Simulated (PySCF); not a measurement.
Gas-phase reaction: 2 GaNH2 + 2 NH → Ga2H6 + 4 N

Computed with PySCF and rigid-rotor harmonic-oscillator thermochemistry at 1 bar. † marks an energy on the PBE0/def2-TZVP geometry and frequencies; other levels use their own. CCSD(T) freezes the core. 6-31G* has spherical d functions here. Open shells (unrestricted): NH (multiplicity 3), N (multiplicity 4); the rest are closed-shell singlets. B3LYP is the form with VWN-RPA correlation. Ga: all electrons, no relativistic terms. GaNH2, Ga2H6: computed as isolated molecules; such fragments, hydroxides, amides, oligomers or adducts are transient or little studied in the gas. CCSD(T) isn't extrapolated to the basis-set limit.

CCSD(T)/def2-SVP† gives ΔH°(298 K) = 951 kJ.

Q: What do M06-2X/def2-TZVP†, ωB97X-V/def2-TZVP†, B3LYP/6-31G* give?

A: M06-2X/def2-TZVP†: 1167 kJ; ωB97X-V/def2-TZVP†: 1148 kJ; B3LYP/6-31G*: 1168 kJ. For scale, ΔH°(298 K) is 951 kJ at this level, 1173 kJ at ωB97M-V/def2-TZVP†, and runs from 397 to 1398 kJ over the 19 levels computed.
